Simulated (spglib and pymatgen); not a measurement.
Space group I4/mmm (No. 139); a = b = 8.9523 Å, c = 5.0435 Å, α = β = γ = 90.00°

```
atom  site  symmetry       x       y       z
----  ----  --------  ------  ------  ------
Gd      2a     4/mmm  0.0000  0.0000  0.0000
Al      8j      m2m.  0.0000  0.2226  0.5000
Al      8i      m2m.  0.0000  0.3382  0.0000
Cr      8f     ..2/m  0.2500  0.2500  0.2500
```

Problem. Which lines does a powder of this crystal give with Cu Kα radiation (λ = 1.54184 Å)?

Solution. Simulated powder pattern, Cu Kα, λ = 1.54184 Å (kinematic, ideal powder, no thermal factors, no anomalous dispersion; the 30 strongest lines at most, above 1 %, up to 2θ = 90°):

```
2θ (°)  I/Imax (%)          hkl
------  ----------  -----------
13.99           55        (110)
20.21           50        (101)
28.19           42        (220)
28.46           69        (211)
31.60           34        (310)
34.94           54        (301)
38.42           10        (112)
40.30           77        (400)
40.49           89        (321)
41.08          100        (202)
42.86           12        (330)
46.02           18        (222)
48.33           21        (312)
54.37           17  (431)+(501)
56.90           10        (332)
58.30           15        (440)
58.90           36        (422)
59.65          8.7        (213)
60.28          8.3        (530)
63.51          9.4        (303)
64.69          8.0        (512)
66.00           14        (620)
66.14           12        (611)
67.25           20        (323)
72.01          9.7        (532)
73.39           22        (631)
73.79           25        (602)
75.38          8.0        (004)
87.60           20        (642)
89.14           14        (404)
```

The structure is the DFT-relaxed one (GGA, GGA+U or r2SCAN) of Materials Project entry mp-21195. Worked out with spglib and pymatgen to 0.01 Å.
